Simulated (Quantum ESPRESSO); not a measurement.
# How field gradients follow strain in BaS (Fm-3m)

```xyz
2
Lattice="0.0000 3.2257 3.2257 3.2257 0.0000 3.2257 3.2257 3.2257 0.0000" Properties=species:S:1:pos:R:3 pbc="T T T"
Ba     0.0000     0.0000     0.0000
S      3.2257     3.2257     3.2257
```
The cell was made here from a computed Materials Project entry: atoms relaxed in the unchanged cell (PBE without dispersion, pw.x of a modified build of Quantum ESPRESSO, symmetry kept). The parent is BaS in Fm-3m; whether this form has been observed was not checked. Stability against distortions was not tested.

The last row's change in full: strained by +2 % along the cube axis and by -1 % across it, atoms relaxed (PBE, pw.x of Quantum ESPRESSO); the other rows go along the same path.

Method: field gradients by PBE PAW (JTH datasets; density from pw.x of Quantum ESPRESSO, gradients reconstructed from it by a script), 20 Ha, k-mesh 6×6×6 through Γ. Values are those of the named site's first atom. Cores are frozen. Against all-electron runs on small test molecules, this scheme's |Vzz| missed by −3 % on S. Ba had no test against all-electron runs. Spin–orbit coupling is left out, a limit on Ba.

```
axial strain (%)  Vzz Ba (a.u.)  Vzz S (a.u.)
----------------  -------------  ------------
-2                       -0.402        -0.110
-1                       -0.198        -0.054
0                         0.000         0.000
+1                        0.192         0.052
+2                        0.378         0.102
```

As single numbers, gradients under 0.02 a.u. lie near what cutoff and mesh leave (some 0.003 a.u. in our sweeps); these rows share cutoff and mesh counts, so their differences are steadier.
